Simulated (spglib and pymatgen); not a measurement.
Simulated powder pattern, Fe Kα, λ = 1.93735 Å (kinematic, ideal powder, no thermal factors, no anomalous dispersion; the 14 strongest lines at most, above 1 %, up to 2θ = 90°):

```
2θ (°)  I/Imax (%)
------  ----------
29.13           28
29.76           19
32.80           28
39.99           18
42.13          100
42.85           17
43.29           24
53.42           13
60.39           15
61.81           14
62.54           16
68.11           22
78.61           21
83.74           12
```

Problem. To which candidate does the pattern belong?
(A) VOF, P2₁ (No. 4), a = 4.6079 Å, b = 4.6294 Å, c = 9.2332 Å, α = γ = 90.00°, β = 90.16°
(B) DyVO3, Pnma (No. 62), a = 5.6656 Å, b = 7.5437 Å, c = 5.2526 Å, α = β = γ = 90.00°
(C) DyVSb3, Pbcm (No. 57), a = 12.7536 Å, b = 6.1514 Å, c = 6.1828 Å, α = β = γ = 90.00°
(D) DyRhO3, Pnma (No. 62), a = 5.7560 Å, b = 7.5733 Å, c = 5.2185 Å, α = β = γ = 90.00°

Solution. B, DyVO3, Pnma (No. 62), a = 5.6656 Å, b = 7.5437 Å, c = 5.2526 Å, α = β = γ = 90.00°

Other candidates: VOF, DFT-relaxed, Materials Project mp-764900; DyVSb3, DFT-relaxed, Materials Project mp-1181506; DyRhO3, DFT-relaxed, Materials Project mp-1212884.

Coordinates from mp-22789 of the Materials Project (computed, not measured). Analysis: spglib and pymatgen, 0.01 Å.
